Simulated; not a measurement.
# Stack of Ti2NOS MXene under W2NO2 MXene, shifted by a third of the diagonal in a perpendicular field, part 2 of 3

What dipole does a perpendicular field induce in the stack of Ti2NOS MXene under W2NO2 MXene, shifted by a third of the diagonal? A positive field points along +c.

Plane-wave DFT, PBE-D3(BJ), built-in PAW.

So far. Step 2 (Relaxation): The lattice constant a goes from 3.041 to 3.121 Å.

### Step 3. Single point, field 0

A sawtooth potential applies the field, turning back in the middle of the vacuum. With the dipole correction the typed value is the field outside the slab. The induced dipole is small, so the SCF threshold is tight.

The cell differs from the one that the last finished run ended in (c 49.765 → 30.005 Å).

input.yaml

```yaml
crystal:
  lattice:
    - [3.1212794959, 0.0, 0.0]
    - [-1.560639748, 2.7031073358, 0.0]
    - [0.0, 0.0, 30.0047300556]
  atoms:
    - { symbol: S, position: [0.3333333333, 0.6666666667, 0.2999527069] }
    - { symbol: Ti, position: [0.6666666667, 0.3333333333, 0.3515526811] }
    - { symbol: "N", position: [0.0, 0.0, 0.3911256335] }
    - { symbol: Ti, position: [0.3333333333, 0.6666666667, 0.4321941679] }
    - { symbol: O, position: [0.6666666667, 0.3333333333, 0.4614071664] }
    - { symbol: O, position: [0.6666666667, 0.3333333333, 0.5590092761] }
    - { symbol: W, position: [0.0, 0.0, 0.5944857235] }
    - { symbol: "N", position: [0.3333333333, 0.6666666667, 0.629463907] }
    - { symbol: W, position: [0.6666666667, 0.3333333333, 0.6643489448] }
    - { symbol: O, position: [0.0, 0.0, 0.7000472931] }
kpoints:
  mp_grid: { grid: [18, 18, 1] }
  band_path:
    path: [[0, 0, 0], [0.5, 0, 0], [0.33333333, 0.33333333, 0], [0, 0, 0]]
    npoints: 16
hamiltonian:
  xc: pbe
  dispersion: d3bj
scf:
  occupations: { method: fermi_dirac, width: 0.05 }
  convergence: { dr2_threshold: 1.0e-10 }
efield:
  axis: 3
  dipole_correction: true
  ramp_position: 0.97
  ramp_width: 0.06
  amplitude: 0
output:
  dos: { projected: true, e_range: [-6, 5] }
  bader: true
  write_potential: true
  write_density: true
  volumetric_format: npy
  elf: true
```

Run with:

```bash
$ dft run input.yaml --threads 4 --pin off --max-ram 6144MiB --backend cpu --events-out ev --progress --plain --runs-dir out
```

Numbers of over 12 decimals in the logs are rounded to 6 here.

The log of the run:

```text
[...]
Crystal: 10 atoms, lattice volume = 253.155 Å³
Basis set: ecut = 420 eV, 4925 PW (Γ)
Bands: 53, of which v1, the nominal top of the filled ones, is band 43 counted from 1 (42 counted from 0)
Symmetry: 6 space group operations
[...]
k-points: 37 of 324 (time reversal used)
[...]
SCF iter   1: F=—  HF=-29151.099021 eV  |F-HF|=—  |Δ(HF+E_count)|=         —  Δρ=2.26e-2  dr2=4.41e1  ethr=1.77e-3  p=0.018 e·Å  D=1.28e-2 V/Å  ΔV_dip=-0.38 eV  dr2_dipole=1.92e1  V_vac-E_F(+/−)=6.01/6.39 eV  ⟨swp⟩=8.9  Hψ=10118  notcnv=0  defer=2
efield: sawtooth ramp at fractional position 0.9700 (set: `efield.ramp_position`, or a place that a band, a saddle search or an elastic batch's reference lends), width 0.0600; the density the first Hamiltonian is built on has a dipole p = 0.018 e·Å; the dipole correction subtracts the counter field D = 1.28e-2 V/Å, which shifts the + side's vacuum level by -0.38 eV against the − side's; the planar-averaged density in the ramp window peaks in size at 1.8e-5 e/Å³
[...]
SCF iter   2: F=—  HF=-29152.416623 eV  |F-HF|=—  |Δ(HF+E_count)|=    1.32e0  Δρ=5.14e-2  dr2=1.52e2  ethr=1.77e-3  p=-0.028 e·Å  D=-1.97e-2 V/Å  ΔV_dip=0.59 eV  dr2_dipole=5.34e1  V_vac-E_F(+/−)=5.72/5.13 eV  ⟨swp⟩=3.1  Hψ=3424  notcnv=0  defer=73  recentre
[...]
SCF iter  15: F=-29150.544014 eV  HF=-29150.544014 eV  |F-HF|=3.27e-11  |Δ(HF+E_count)|=  2.18e-11  Δρ=5.38e-8  dr2=1.16e-11  ethr=1.00e-12  p=0.011 e·Å  D=8.12e-3 V/Å  ΔV_dip=-0.24 eV  dr2_dipole=9.32e-14  V_vac-E_F(+/−)=5.45/5.69 eV  ⟨swp⟩=10.3  Hψ=5011  notcnv=0
SCF 1 converged in 15 iterations: F = -29150.544014 eV  dr2 = 1.16e-11
[...]
NSCF: frozen V_eff on 49 k-points
efield: sawtooth ramp at fractional position 0.9700 (kept from the solve that this one continues, or follows in the run), width 0.0600; the density the first Hamiltonian is built on has a dipole p = 0.011 e·Å; the dipole correction subtracts the counter field D = 8.12e-3 V/Å, which shifts the + side's vacuum level by -0.24 eV against the − side's; the planar-averaged density in the ramp window peaks in size at 2.0e-6 e/Å³
[...]
SCF converged after 15 iterations
Free energy (F): -29150.544014 eV
[...]
Internal energy: -29150.503472 eV  (E = F + TS)
E sigma→0 (E₀):  -29150.523743 eV
Entropy (-TS):   -0.040542 eV (-4.054 meV/atom)
Fermi energy:    3.575262 eV
Dipole field:    D = 0.008119 V/Å  (p = 0.011359 e·Å, saw-weighted, corrected)
Work function:   Φ+ = 5.4470 eV   Φ− = 5.6906 eV
Levels:          The Fermi level and band energies are counted from a zero that moves with the ramp; work functions are not
[...]
--- Band table (eV; the first three rows and the last of 37) ---
  k-point 0: bands = [... 39 lower, 1.4521, 2.6271, 3.3439, 3.3439, 3.5995, 3.5995, 4.1623, 4.4561, ... 6 higher]
  k-point 1: bands = [... 39 lower, 1.4968, 2.6001, 2.9846, 3.1047, 3.7205, 3.8507, 4.2547, 4.4930, ... 6 higher]
  k-point 2: bands = [... 39 lower, 1.4239, 2.5114, 2.6238, 2.8260, 3.6445, 4.1302, 4.4615, 4.6181, ... 6 higher]
  k-point 36: bands = [... 39 lower, 0.8932, 2.3986, 2.4150, 2.6430, 4.2403, 4.3174, 5.0266, 5.3622, ... 6 higher]
--- Bader charges: 10 sites ---
  site symbol  charge [e]  shift [e]
     0      S     -0.8165     0.0005
     1     Ti      1.6888     0.0007
     2      N     -1.7136     0.0004
     3     Ti      2.0009     0.0011
     4      O     -1.1609     0.0014
     5      O     -1.1354     0.0004
     6      W      1.9506     0.0013
     7      N     -1.6310     0.0017
     8      W      1.9532     0.0013
     9      O     -1.1361     0.0005
  estimated error of the sums over rays = 7.7e-4 e
```

Elapsed: 51 s, on 4 threads of Arm Neoverse V2, shared host; peak memory 0.98 GiB.

In the SCF lines HF is the Harris–Foulkes energy and dr2 the Hartree energy of the density residual, in eV; the loop may stop once dr2 is under the threshold and the program's other checks hold. Hψ counts applications of the Hamiltonian.

Numbers from this step:

```yaml
energy_at_zero_smearing: -29150.5237 eV
work_function_upper_face: 5.447 eV
work_function_lower_face: 5.691 eV
dipole_along_the_normal: 0.01136 e·Å
step_between_the_vacuum_levels: -0.2436 eV
```

Running mean over a fixed 2.6 Å (it still follows the layers) of the planar mean; the ramp of the sawtooth is left out. Electron's electrostatic potential energy less the Fermi level against z:

```tsv
z (Å)	electron's electrostatic potential energy less the Fermi level (eV)
4	5.69
5	5.69
6	5.66
7	4.95
8	0.432
9	-4.44
10	-8.52
11	-8.93
12	-9.66
13	-9.29
14	-4.51
15	1.51
16	-0.609
17	-9.44
18	-15.2
19	-17.1
20	-14.3
21	-7.44
22	1.23
23	5.21
24	5.44
25	5.45
26	5.45
```

The density of states has structure finer than the step of the table below, so its rows give means over 0.25 eV, whole bins alone (the curve runs from -6 to 1.97 eV). Peaks (eV: height): -5.670: 16.4, -4.810: 22.5, -3.900: 29.0, -2.390: 14.8, 1.280: 23.8, 1.550: 15.7, 1.860: 16.1.

Density of states against energy, zero at the Fermi level; means over each step:

```tsv
energy (eV)	density of states (states/eV a cell)
-5.75	7.93
-5.50	9.43
-5.25	9.99
-5.00	10.1
-4.75	7.44
-4.50	5.53
-4.25	6.06
-4.00	8.15
-3.75	5.66
-3.50	5.27
-3.25	3.55
-3.00	1.01
-2.75	2.92
-2.50	6.40
-2.25	3.92
-2.00	3.50
-1.75	2.45
-1.50	3.14
-1.25	2.93
-1.00	2.80
-0.75	2.20
-0.50	2.89
-0.25	3.61
0.00	5.22
0.25	4.47
0.50	1.59
0.75	3.26
1.00	5.01
1.25	12.1
1.50	11.3
1.75	10.9
```

Projected DOS per atom over height of the atomic layer and energy from the Fermi level. Layers: S Ti N Ti O O W N W O from below.

Values in states/eV, 22 rows by 10 columns, each cell a mean:
```
0.14 1.49 0.35 1.57 0.16 0.31 2.95 0.38 2.94 0.31
0.17 1.67 0.41 3.95 0.33 0.20 2.53 0.41 2.55 0.21
0.11 1.29 0.25 3.27 0.14 0.09 0.97 0.13 0.97 0.09
0.23 0.81 0.17 1.66 0.16 0.00 0.03 0.00 0.03 0.00
0.13 0.30 0.09 0.91 0.10 0.03 0.40 0.09 0.39 0.03
0.22 0.87 0.11 1.20 0.20 0.11 1.18 0.26 1.17 0.11
0.19 0.60 0.06 0.41 0.17 0.10 0.71 0.13 0.71 0.10
0.20 0.23 0.04 0.10 0.04 0.13 0.68 0.13 0.68 0.13
0.51 0.32 0.05 0.06 0.01 0.21 0.64 0.14 0.64 0.21
1.18 0.49 0.11 0.04 0.04 0.18 0.36 0.08 0.35 0.18
1.04 0.32 0.12 0.03 0.05 0.17 0.36 0.08 0.36 0.18
1.58 0.28 0.38 0.08 0.21 0.25 0.48 0.07 0.47 0.24
1.72 0.42 0.32 0.08 0.23 0.54 0.92 0.10 0.91 0.52
0.59 0.23 0.10 0.04 0.10 0.05 0.08 0.01 0.08 0.05
0.81 0.55 0.77 0.25 1.18 0.04 0.03 0.02 0.01 0.04
0.69 0.63 1.04 0.37 1.59 0.28 0.05 0.19 0.04 0.31
0.82 0.72 1.46 0.38 1.66 0.86 0.11 0.47 0.11 0.95
1.04 0.47 0.52 0.37 1.29 0.83 0.14 0.35 0.15 0.90
0.56 0.52 1.15 0.68 1.25 1.05 0.29 0.40 0.30 1.08
0.76 0.44 1.32 1.02 1.62 1.62 0.41 0.42 0.47 1.86
0.13 0.35 1.36 0.88 1.78 2.07 0.54 0.24 0.56 2.01
0.07 0.21 0.85 0.49 0.85 1.42 0.56 0.05 0.51 1.18
```
Columns: height of the atomic layer (Å) from 9 to 21.0 (not evenly spaced); rows upwards: energy from the Fermi level (eV) from -5.96 to 1.96.

Electronic bands along the path, in eV, zero at the Fermi level:

```tsv
point	band 40	band 41	band 42	band 43	band 44	band 45	band 46	band 47
Γ	-2.12	-0.95	-0.23	-0.23	0.02	0.02	0.59	0.88
halfway	-1.97	-1.19	-1.18	-0.35	-0.29	0.88	1.22	1.23
M	-2.38	-1.41	-0.59	-0.01	0.14	1.08	1.34	1.36
halfway	-2.33	-2.11	-0.42	-0.34	0.15	1.05	1.24	1.56
K	-2.68	-1.18	-1.16	-0.93	0.67	0.74	1.45	1.79
halfway	-2.26	-1.70	-1.49	0.12	0.18	0.60	1.46	1.50
Γ	-2.12	-0.95	-0.23	-0.23	0.02	0.02	0.59	0.88
```

Electrostatic potential energy in the ca plane at fractional y = 0.333, with atoms of Ti and O and W within 0.2 Å of it. With pseudopotentials it is smooth inside the atoms' cores, unlike the true potential.

Ten even steps from '0' (-48 eV) to '9' (9 eV), each cell a mean:
```
44688888878999999878778874225799999999999999
22478998522699997215888740001689999999999999
22368998400499995003888730000589999999999999
22478998623799997325888851002689999999999999
55788888888999999888778875336899999999999999
88888876789999999987657788778899999999999999
88888866689999999986546788888999999999999999
88888877789999999987667787778899999999999999
```
Columns run along c (16.0 Å, from fractional 0.35 to 0.88 of the cell; values clipped at the 3rd and 97th percentile), rows up along a (3.1 Å). Atoms in or near the plane, at fractional coordinates: Ti at (0.35, 0.67), O at (0.46, 0.67), O at (0.56, 0.67), W at (0.66, 0.67).

ELF in the ca plane at fractional y = 0.333, with atoms of Ti and O and W within 0.2 Å of it. It is the smooth field of the valence electrons, not physical close to the nuclei.

Ten even steps from '0' (0.00) to '9' (0.84), each cell a mean:
```
00000012466523541332126897301588842133246522
00000000122136565111269899602898883223576762
00000000011145146111378479602996584223661583
00000000123236674111269899502899883123477762
00000013567632331342125887300478731234245422
00000146899863114763111222000122223235421235
00000257999974236873221000000000134325532257
00000136889862114663111233100123223224421235
```
Columns run along c (16.0 Å, from fractional 0.18 to 0.71 of the cell), rows up along a (3.1 Å). Atoms in or near the plane, at fractional coordinates: Ti at (0.35, 0.67), O at (0.46, 0.67), O at (0.56, 0.67), W at (0.66, 0.67).

Valence density in the ca plane at fractional y = 0.333, with atoms of Ti and O and W within 0.2 Å of it. It is the smooth field of the valence electrons, not physical close to the nuclei.

Values in units of 1e0 e/Å³, 5 rows by 16 columns, each cell a mean:
```
0.0 0.0 0.0 0.0 0.0 0.0 0.1 0.2 1.6 1.7 0.2 0.6 1.5 0.1 0.6 1.5
0.0 0.0 0.0 0.0 0.0 0.0 0.0 0.2 4.7 4.8 0.2 1.4 4.6 0.2 1.9 4.2
0.0 0.0 0.0 0.0 0.0 0.0 0.1 0.3 1.8 1.8 0.2 0.6 1.6 0.1 0.6 1.6
0.0 0.0 0.0 0.0 0.0 0.0 0.2 0.5 0.3 0.3 0.4 0.4 0.2 0.0 0.1 0.4
0.0 0.0 0.0 0.0 0.0 0.0 0.2 0.5 0.3 0.3 0.4 0.4 0.2 0.0 0.1 0.4
```
Columns run along c (16.0 Å, from fractional 0.06 to 0.59 of the cell), rows up along a (3.1 Å). Atoms in or near the plane, at fractional coordinates: Ti at (0.35, 0.67), O at (0.46, 0.67), O at (0.56, 0.67).

The work function of the upper face is 5.45 eV.

### Step 4. Atoms held, field 0.1 V/Å

input.yaml, as its differences from that of step 3:

```diff
@@ -32,6 +32,4 @@
   ramp_width: 0.06
-  amplitude: 0
+  amplitude: 0.1
 output:
-  dos: { projected: true, e_range: [-6, 5] }
-  bader: true
   write_potential: true
@@ -39,2 +37 @@
   volumetric_format: npy
-  elf: true
```

The log of the run:

```text
[...]
Crystal: 10 atoms, lattice volume = 253.155 Å³
Basis set: ecut = 420 eV, 4925 PW (Γ)
Bands: 53, of which v1, the nominal top of the filled ones, is band 43 counted from 1 (42 counted from 0)
Symmetry: 6 space group operations
[...]
k-points: 37 of 324 (time reversal used)
[...]
k-point 0: bands = [... 39 lower, 1.4273, 2.6152, 3.3247, 3.3247, 3.5849, 3.5849, 4.1449, 4.4440, ... 6 higher]
  k-point 1: bands = [... 39 lower, 1.4729, 2.5882, 2.9654, 3.0864, 3.7050, 3.8352, 4.2379, 4.4808, ... 6 higher]
  k-point 2: bands = [... 39 lower, 1.4021, 2.4899, 2.6117, 2.8073, 3.6288, 4.1149, 4.4454, 4.6058, ... 6 higher]
  k-point 36: bands = [... 39 lower, 0.8661, 2.3886, 2.4033, 2.6315, 4.2259, 4.3027, 5.0115, 5.3509, ... 6 higher]
[key lines of the parts left out:]
SCF converged after 15 iterations
Free energy (F): -29150.548288 eV
Fermi energy:    3.560929 eV
Dipole field:    D = 0.052986 V/Å  (p = 0.074128 e·Å, saw-weighted, corrected)
```

The job ended after 31 s (4 threads; peak memory 0.93 GiB).

The dipole is 0.0741 e·Å, 0.0628 e·Å from its value without field.

### Step 5. Single point, field -0.1 V/Å

input.yaml, as its differences from that of step 4:

```diff
@@ -32,3 +32,3 @@
   ramp_width: 0.06
-  amplitude: 0.1
+  amplitude: -0.1
 output:
```

The log of the run:

```text
[...]
Crystal: 10 atoms, lattice volume = 253.155 Å³
Basis set: ecut = 420 eV, 4925 PW (Γ)
Bands: 53, of which v1, the nominal top of the filled ones, is band 43 counted from 1 (42 counted from 0)
Symmetry: 6 space group operations
[...]
k-points: 37 of 324 (time reversal used)
[...]
k-point 0: bands = [... 39 lower, 1.4764, 2.6385, 3.3626, 3.3626, 3.6136, 3.6136, 4.1792, 4.4678, ... 6 higher]
  k-point 1: bands = [... 39 lower, 1.5204, 2.6116, 3.0033, 3.1226, 3.7356, 3.8658, 4.2710, 4.5048, ... 6 higher]
  k-point 2: bands = [... 39 lower, 1.4452, 2.5325, 2.6354, 2.8442, 3.6599, 4.1450, 4.4771, 4.6299, ... 6 higher]
  k-point 36: bands = [... 39 lower, 0.9198, 2.4082, 2.4263, 2.6541, 4.2542, 4.3316, 5.0413, 5.3730, ... 6 higher]
[key lines of the parts left out:]
SCF converged after 15 iterations
Free energy (F): -29150.546016 eV
Fermi energy:    3.589178 eV
Dipole field:    D = -0.036740 V/Å  (p = -0.051400 e·Å, saw-weighted, corrected)
```

Run time: 31 s. Hardware: 4 threads; peak memory 0.93 GiB; 2.1 min of CPU time.

The dipole is -0.0514 e·Å, -0.0628 e·Å from its value without field.

### Step 6. Single point, field 0.5 V/Å

input.yaml, as its differences from that of step 5:

```diff
@@ -32,3 +32,3 @@
   ramp_width: 0.06
-  amplitude: -0.1
+  amplitude: 0.5
 output:
```

The log of the run:

```text
[...]
Crystal: 10 atoms, lattice volume = 253.155 Å³
Basis set: ecut = 420 eV, 4925 PW (Γ)
Bands: 53, of which v1, the nominal top of the filled ones, is band 43 counted from 1 (42 counted from 0)
Symmetry: 6 space group operations
[...]
k-points: 37 of 324 (time reversal used)
[...]
k-point 0: bands = [... 39 lower, 1.3239, 2.5638, 3.2433, 3.2433, 3.5223, 3.5223, 4.0705, 4.3915, ... 6 higher]
  k-point 1: bands = [... 39 lower, 1.3726, 2.5365, 2.8843, 3.0086, 3.6384, 3.7688, 4.1660, 4.4282, ... 6 higher]
  k-point 2: bands = [... 39 lower, 1.3109, 2.3994, 2.5598, 2.7280, 3.5613, 4.0495, 4.3766, 4.5528, ... 6 higher]
  k-point 36: bands = [... 39 lower, 0.7532, 2.3446, 2.3525, 2.5815, 4.1639, 4.2394, 4.9467, 5.3020, ... 6 higher]
[key lines of the parts left out:]
SCF converged after 16 iterations
Free energy (F): -29150.628182 eV
Fermi energy:    3.499286 eV
Dipole field:    D = 0.232596 V/Å  (p = 0.325406 e·Å, saw-weighted, corrected)
```

Elapsed: 32 s, on 4 threads; peak memory 0.93 GiB; 2.1 min of CPU time.

The dipole is 0.325 e·Å, 0.314 e·Å from its value without field.

### Step 7. Single point, field -0.3 V/Å

input.yaml, as its differences from that of step 6:

```diff
@@ -32,4 +32,6 @@
   ramp_width: 0.06
-  amplitude: 0.5
+  amplitude: -0.3
 output:
+  dos: { projected: true, e_range: [-6, 5] }
+  bader: true
   write_potential: true
@@ -37 +39,2 @@
   volumetric_format: npy
+  elf: true
```

The log of the run:

```text
[...]
Crystal: 10 atoms, lattice volume = 253.155 Å³
Basis set: ecut = 420 eV, 4925 PW (Γ)
Bands: 53, of which v1, the nominal top of the filled ones, is band 43 counted from 1 (42 counted from 0)
Symmetry: 6 space group operations
[...]
k-points: 37 of 324 (time reversal used)
[...]
--- Bader charges: 10 sites ---
  site symbol  charge [e]  shift [e]
     0      S     -0.8040     0.0005
     1     Ti      1.6896     0.0007
     2      N     -1.7129     0.0004
     3     Ti      2.0009     0.0011
     4      O     -1.1609     0.0014
     5      O     -1.1353     0.0004
     6      W      1.9509     0.0013
     7      N     -1.6306     0.0017
     8      W      1.9472     0.0013
     9      O     -1.1448     0.0005
  estimated error of the sums over rays = 8.0e-4 e
[key lines of the parts left out:]
SCF converged after 15 iterations
Free energy (F): -29150.568845 eV
Fermi energy:    3.615777 eV
Dipole field:    D = -0.126441 V/Å  (p = -0.176894 e·Å, saw-weighted, corrected)
```

It took 53 s on 4 threads; peak memory 0.96 GiB.

The dipole is -0.177 e·Å, -0.188 e·Å from its value without field.

### Step 8. Response, atoms held

This step: plane-wave DFT, PBE-D3(BJ), built-in PAW; response to a field along the normal, atoms held.

The dipoles give the slope, and the difference of two potentials shows where the field is screened.

This step gave:

```yaml
equivalent_conductor_thickness_p_eps_0ae: 13.46 Å
distance_between_the_outer_atoms: 12.00 Å
```

Table of dipole of the cell by applied field:

```tsv
applied field (V/Å)	dipole of the cell (e·Å)
-0.300	-0.177
-0.100	-0.0514
0.000	0.0114
0.100	0.0741
0.500	0.325
```

Local field over the applied field, running mean. From the potentials at -0.1 and 0.1 V/Å; running mean over 2.5 Å. Table of local field over applied field by z:

z (Å), local field over applied field and a bar from the least value:
```
        5      0.997 ##############################
        6      0.975 #############################
        7      0.828 #########################
        8      0.493 ###############
        9      0.157 #####
       10      0.034 #
       11      0.024 #
       12      0.016 #
       13      0.003 
       14      0.002 
       15      0.003 
       16      0.000 
       17     -0.004 
       18     -0.007 
       19      0.014 #
       20      0.089 ###
       21      0.330 ##########
       22      0.672 ####################
       23      0.926 ############################
       24      0.993 ##############################
       25      0.999 ##############################
```

Electrons, planar mean, per unit field. Table of induced electron density by z:

z (Å), induced electron density (e/Å³ per V/Å) and a bar from the least value:
```
      4.5    0.00000 ##############
      5.0    0.00001 ##############
      5.5    0.00003 ##############
      6.0    0.00011 ###############
      6.5    0.00033 ###############
      7.0    0.00094 ##################
      7.5    0.00230 ########################
      8.0    0.00377 ##############################
      8.5    0.00230 ########################
      9.0    0.00084 ##################
      9.5    0.00066 #################
     10.0   -0.00072 ###########
     10.5    0.00012 ###############
     11.0   -0.00002 ##############
     11.5    0.00020 ###############
     12.0    0.00012 ###############
     12.5   -0.00011 ##############
     13.0    0.00015 ###############
     13.5   -0.00005 ##############
     14.0    0.00000 ##############
     14.5   -0.00001 ##############
     15.0   -0.00001 ##############
     15.5    0.00000 ##############
     16.0    0.00002 ##############
     16.5    0.00006 ##############
     17.0    0.00003 ##############
     17.5    0.00008 ##############
     18.0   -0.00011 ##############
     18.5    0.00025 ###############
     19.0   -0.00044 ############
     19.5   -0.00012 ##############
     20.0   -0.00083 ###########
     20.5   -0.00059 ############
     21.0   -0.00199 ######
     21.5   -0.00333 
     22.0   -0.00262 ###
     22.5   -0.00103 ##########
     23.0   -0.00034 #############
     23.5   -0.00010 ##############
     24.0   -0.00003 ##############
     24.5   -0.00001 ##############
     25.0    0.00000 ##############
     25.5    0.00000 ##############
```

By hand: between -0.1 and 0.1 V/Å the dipole changes by 0.1255 e·Å, a slope of 0.6276 e·Å²/V. A perfect conductor of thickness t has p = ε₀AEt, so t = 180.95 × 0.6276 / 8.437 = 13.46 Å (e/ε₀ = 180.95 V·Å, A in Å²).

The induced dipole is that of a conductor 13.46 Å thick.

(Part 2 of 3 ends here.)

[Logs are printed without paths, hosts, clocks, repeated set-up lines and the standing remarks that a program may print on its own settings, such as how far it seeks lower states.]

[Hosts, paths, dates, database ids (printed as entryN), source tags and the programs' standing remarks are cut or masked in the printed files.]

[Maps of the electrostatic potential energy from the program leave out the sawtooth potential of an applied field or a dipole correction, so their vacuum need not be flat; planar profiles and work functions include it.]

[The density of states shown here was stored with 400 of the rows of the run's finer table, so its peaks can read low, often by over a quarter, or be missed, and its means over a window can be off by a tenth or more.]
